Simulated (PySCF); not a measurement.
Gas-phase reaction: 2 BCl2 + 2 NH3 + HBNH ⇌ 2 BCl2NH2 + H2BNH2

Computed with PySCF and rigid-rotor harmonic-oscillator thermochemistry at 1 bar. † marks an energy on the PBE0/def2-TZVP geometry and frequencies; other levels use their own. MP2 and CCSD(T) freeze the core. 6-31G* has spherical d functions here. Open shells (unrestricted): BCl2 (multiplicity 2); the rest are closed-shell singlets. HBNH, BCl2NH2, H2BNH2: computed as isolated molecules; such fragments, hydroxides, amides, oligomers or adducts are transient or little studied in the gas. MP2 isn't extrapolated to the basis-set limit; its ΔH°(298 K) is -829.9 kJ in def2-SVP and -810.9 kJ in def2-TZVPP. CCSD(T) isn't extrapolated to the basis-set limit; its ΔH°(298 K) is -815.0 kJ in def2-SVP and -797.1 kJ in def2-TZVPP. The harmonic model lacks anharmonicity and excited electronic states, which grow with temperature; levels with a mode under 35 cm⁻¹ are left out. Internal rotation in BCl2NH2 is treated as a harmonic vibration of one conformer, which makes the entropy rough.

```json
[
 {"level": "CCSD(T)/def2-SVP†", "ΔE electronic, kJ": "-836", "ΔH°(298 K), kJ": "-815", "ΔS°(298 K), J/K": "-319", "ΔG°(1400 K), kJ": "-375"},
 {"level": "HF/6-31G*", "ΔE electronic, kJ": "-778", "ΔH°(298 K), kJ": "-758", "ΔS°(298 K), J/K": "-320", "ΔG°(1400 K), kJ": "-317"},
 {"level": "HF/def2-TZVP†", "ΔE electronic, kJ": "-745", "ΔH°(298 K), kJ": "-725", "ΔS°(298 K), J/K": "-319", "ΔG°(1400 K), kJ": "-285"},
 {"level": "MP2/def2-SVP†", "ΔE electronic, kJ": "-851", "ΔH°(298 K), kJ": "-830", "ΔS°(298 K), J/K": "-319", "ΔG°(1400 K), kJ": "-390"},
 {"level": "MP2/def2-TZVPP†", "ΔE electronic, kJ": "-832", "ΔH°(298 K), kJ": "-811", "ΔS°(298 K), J/K": "-319", "ΔG°(1400 K), kJ": "-371"},
 {"level": "PBE/def2-TZVP†", "ΔE electronic, kJ": "-800", "ΔH°(298 K), kJ": "-779", "ΔS°(298 K), J/K": "-319", "ΔG°(1400 K), kJ": "-339"},
 {"level": "PBE0/def2-QZVP†", "ΔE electronic, kJ": "-817", "ΔH°(298 K), kJ": "-796", "ΔS°(298 K), J/K": "-319", "ΔG°(1400 K), kJ": "-356"},
 {"level": "PBE0/def2-TZVP", "ΔE electronic, kJ": "-825", "ΔH°(298 K), kJ": "-805", "ΔS°(298 K), J/K": "-319", "ΔG°(1400 K), kJ": "-365"},
 {"level": "r2SCAN/def2-TZVP†", "ΔE electronic, kJ": "-806", "ΔH°(298 K), kJ": "-785", "ΔS°(298 K), J/K": "-319", "ΔG°(1400 K), kJ": "-345"},
 {"level": "LDA/def2-TZVP†", "ΔE electronic, kJ": "-911", "ΔH°(298 K), kJ": "-890", "ΔS°(298 K), J/K": "-319", "ΔG°(1400 K), kJ": "-450"},
 {"level": "ωB97X-V/def2-TZVP†", "ΔE electronic, kJ": "-853", "ΔH°(298 K), kJ": "-832", "ΔS°(298 K), J/K": "-319", "ΔG°(1400 K), kJ": "-392"}
]
```
ΔH° is lowest at LDA/def2-TZVP† and highest at HF/def2-TZVP†. No reference value is set beside these.
